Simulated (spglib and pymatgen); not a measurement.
KYb(WO4)2 in C2/c

Space group C2/c (No. 15); a = 11.2146 Å, b = 10.8467 Å, c = 7.4875 Å, α = γ = 90.00°, β = 131.01°

```json
[
 {"atom": "K", "site": "4e", "symmetry": "2", "x": "0.0000", "y": "0.7136", "z": "0.2500"},
 {"atom": "Yb", "site": "4e", "symmetry": "2", "x": "0.0000", "y": "0.2749", "z": "0.2500"},
 {"atom": "W", "site": "8f", "symmetry": "1", "x": "0.1947", "y": "0.0033", "z": "0.2015"},
 {"atom": "O", "site": "8f", "symmetry": "1", "x": "0.3152", "y": "0.4412", "z": "0.0629"},
 {"atom": "O", "site": "8f", "symmetry": "1", "x": "0.3056", "y": "0.1422", "z": "0.3753"},
 {"atom": "O", "site": "8f", "symmetry": "1", "x": "0.1493", "y": "0.3932", "z": "0.2021"},
 {"atom": "O", "site": "8f", "symmetry": "1", "x": "0.0100", "y": "0.1099", "z": "0.4610"}
]
```

### Question
Decompose the zone-centre vibrations into irreducible representations and say which are IR or Raman active.

### Answer
Point group 2/m, 24 atoms in the primitive cell, 72 modes. Γ = 17Ag + 19Bg + 17Au + 19Bu. Acoustic: Au + 2Bu. IR active: 16Au + 17Bu. Raman active: 17Ag + 19Bg. Silent: none. (Labels as in phonopy's character tables, standard setting.)

Structure: Materials Project mp-17870, relaxed with DFT. (spglib and pymatgen; tolerance 0.01 Å.)
